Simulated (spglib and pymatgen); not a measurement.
This cell was written in a non-standard basis with a shifted origin.

```cif
data_Ge6Y2
_chemical_formula_sum 'Ge6 Y2'
_space_group_name_H-M_alt 'P 1'
_space_group_IT_number 1
_cell_length_a 21.42950
_cell_length_b 11.41182
_cell_length_c 4.02390
_cell_angle_alpha 79.845
_cell_angle_beta 90.000
_cell_angle_gamma 165.913
loop_
_space_group_symop_operation_xyz
  'x, y, z'
loop_
_atom_site_label
_atom_site_type_symbol
_atom_site_fract_x
_atom_site_fract_y
_atom_site_fract_z
_atom_site_occupancy
Ge1 Ge 0.13211 0.99597 0.53055 1
Ge2 Ge 0.63633 0.00019 0.52844 1
Ge3 Ge 0.89785 0.76171 0.64768 1
Ge4 Ge 0.44145 0.30531 0.87588 1
Ge5 Ge 0.40207 0.76593 0.64557 1
Ge6 Ge 0.09273 0.45659 0.30024 1
Y1 Y 0.84933 0.21319 0.92194 1
Y2 Y 0.68485 0.54871 0.25418 1
```

Task: What is the symmetry of this crystal? Give space group, standard cell and sites.

Result: Orthorhombic, point group mmm, Pearson symbol oS16; the primitive cell holds 8 atoms. Sites, in one of the equivalent choices of origin:

Space group Cmcm (No. 63); a = 4.0239 Å, b = 21.0726 Å, c = 3.8946 Å, α = β = γ = 90.00°

```csv
atom,site,symmetry,x,y,z
Y,4c,m2m,0.0000,0.5839,0.2500
Ge,4c,m2m,0.0000,0.1904,0.2500
Ge,4c,m2m,0.0000,0.0378,0.7500
Ge,4c,m2m,0.0000,0.3075,0.2500
```

The structure is the DFT-relaxed one (GGA, GGA+U or r2SCAN) of Materials Project entry mp-29772. (spglib and pymatgen; tolerance 0.01 Å.)
